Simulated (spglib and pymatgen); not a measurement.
The cell below is in an arbitrary setting: basis, origin, orientation and order of atoms are not standard.

```
KTiPSe5
1.0
   -3.87944    13.02356   -15.62613
    1.85412     6.18210   -11.08210
    4.27030   -15.50206     9.35863
K P Se Ti
2 2 10 2
Direct
  0.61034   0.95918   0.99133
  0.14520   0.95918   0.06491
  0.16585   0.95918   0.68033
  0.58969   0.95918   0.37591
  0.55834   0.95918   0.64792
  0.23009   0.43830   0.20604
  0.26766   0.95918   0.00240
  0.18833   0.48006   0.68516
  0.19720   0.95918   0.40832
  0.56721   0.43830   0.37108
  0.63537   0.95918   0.53848
  0.48788   0.95918   0.05384
  0.52545   0.48006   0.85020
  0.12017   0.95918   0.51776
  0.93115   0.40580   0.30481
  0.82439   0.51256   0.75143
```

Task: Reduce this cell to its standard setting and name the space group.

Result: Monoclinic, point group 2/m, Pearson symbol mS32; the primitive cell holds 16 atoms. Sites, in one of the equivalent choices of origin:

Space group C2/m (No. 12); a = 18.6047 Å, b = 7.4281 Å, c = 6.7511 Å, α = γ = 90.00°, β = 98.50°

```csv
atom,site,symmetry,x,y,z
K,4i,m,0.2306,0.5000,0.2326
Ti,4g,2,0.0000,0.2767,0.0000
P,4i,m,0.1359,0.0000,0.2119
Se,4i,m,0.0844,0.0000,0.8899
Se,4i,m,0.4392,0.0000,0.1806
Se,8j,1,0.0860,0.2396,0.3314
Se,4i,m,0.2528,0.0000,0.2576
```

Coordinates from mp-571544 of the Materials Project (computed, not measured). Analysis: spglib and pymatgen, 0.01 Å.
